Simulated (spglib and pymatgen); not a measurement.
Film: LaSi2Rh3, Imma (No. 74), a = 7.1460 Å, b = 9.8050 Å, c = 5.6294 Å, α = β = γ = 90.00°.

Substrate: SrTiO3, Pm-3m (No. 221), a = b = c = 3.9127 Å, α = β = γ = 90.00°; face (001).

How well do low-index faces of LaSi2Rh3 match SrTiO3 (001)? Give a small common cell within about 3 % in length and 1 % in angle.

Several could match; the one computed here: lattice matching after Zur and McGill, cells up to 250 Å², about 3 % in length and 1 % in angle, strain as put on the film; geometry alone, chemistry at the interface ignored.

| film face | film meshes | substrate meshes | area (Å²) | side 1 (Å) | side 2 (Å) | angle (°) | strain 1 (%) | strain 2 (%) |
|---|---|---|---|---|---|---|---|---|
| (100) | 4 | 14 | 214.3 | 5.53 | 38.73 | 90.0 | -1.7 | -1.2 |
| (010) | 6 | 16 | 244.9 | 11.07 | 22.81 | 76.0 | -1.7 | +2.9 |
| (001) | none | – | – | – | – | – | – | – |
| (110) | 5 | 11 | 168.4 | 5.53 | 30.56 | 84.8 | -1.7 | +0.3 |

SrTiO3: Coordinates from mp-5229 of the Materials Project (computed, not measured).

The structure is the DFT-relaxed one (GGA, GGA+U or r2SCAN) of Materials Project entry mp-1102955. (spglib and pymatgen; tolerance 0.01 Å.)
